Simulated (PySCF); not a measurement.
Gas-phase reaction: 2 SiHF + 5 SiH₂F₂ → 4 SiF₃ + 3 SiH₄

Computed with PySCF and rigid-rotor harmonic-oscillator thermochemistry at 1 bar. † marks an energy on the PBE0/def2-TZVP geometry and frequencies; other levels use their own. CCSD(T) freezes the core. 6-31G* has spherical d functions here. Open shells (unrestricted): SiF₃ (multiplicity 2); the rest are closed-shell singlets. B3LYP is the form with VWN-RPA correlation. SiHF: computed as isolated molecules; such fragments, hydroxides, amides, oligomers or adducts are transient or little studied in the gas. CCSD(T) isn't extrapolated to the basis-set limit; its ΔH°(298 K) is 297.0 kJ in def2-SVP and 285.5 kJ in def2-TZVPP. The harmonic model lacks anharmonicity and excited electronic states, which grow with temperature; levels with a mode under 35 cm⁻¹ are left out.

```tsv
level	ΔE electronic, kJ	ΔH°(298 K), kJ	ΔS°(298 K), J/K	ΔG°(1800 K), kJ
B3LYP/6-31G*	272	262	-42	320
B3LYP/def2-TZVP†	272	265	-45	332
CCSD(T)/def2-TZVPP†	292	286	-45	352
M06-2X/def2-TZVP†	261	254	-45	320
ωB97M-V/def2-TZVP†	325	318	-45	384
```
ΔH° is lowest at M06-2X/def2-TZVP† and highest at ωB97M-V/def2-TZVP†. No reference value is set beside these.
